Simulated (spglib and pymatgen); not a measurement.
```cif
data_Bi4K4P8Se24
_chemical_formula_sum 'K4 Bi4 P8 Se24'
_space_group_name_H-M_alt 'P21/c'
_space_group_IT_number 14
_space_group_name_Hall '-P 2ybc'
_cell_length_a 12.48627
_cell_length_b 7.64654
_cell_length_c 12.57942
_cell_angle_alpha 90.000
_cell_angle_beta 111.034
_cell_angle_gamma 90.000
loop_
_atom_site_label
_atom_site_type_symbol
_atom_site_symmetry_multiplicity
_atom_site_Wyckoff_symbol
_atom_site_fract_x
_atom_site_fract_y
_atom_site_fract_z
_atom_site_occupancy
K1 K 4 e 0.41000 0.41270 0.13490 1
Bi1 Bi 4 e 0.12080 0.65040 0.33270 1
P1 P 4 e 0.23690 0.90540 0.18270 1
P2 P 4 e 0.23590 0.12420 0.30170 1
Se1 Se 4 e 0.16610 0.00170 0.42350 1
Se2 Se 4 e 0.40630 0.22940 0.37820 1
Se3 Se 4 e 0.66430 0.19880 0.20150 1
Se4 Se 4 e 0.11360 0.31280 0.18960 1
Se5 Se 4 e 0.30580 0.99920 0.05850 1
Se6 Se 4 e 0.05820 0.80920 0.11320 1
```

Problem. Decompose the zone-centre vibrations into irreducible representations and say which are IR or Raman active.

Solution. Point group 2/m, 40 atoms in the primitive cell, 120 modes. Γ = 30Ag + 30Bg + 30Au + 30Bu. Acoustic: Au + 2Bu. IR active: 29Au + 28Bu. Raman active: 30Ag + 30Bg. Silent: none. (Labels as in phonopy's character tables, standard setting.)

The structure is the DFT-relaxed one (GGA, GGA+U or r2SCAN) of Materials Project entry mp-569435. By spglib and pymatgen, symprec 0.01 Å.
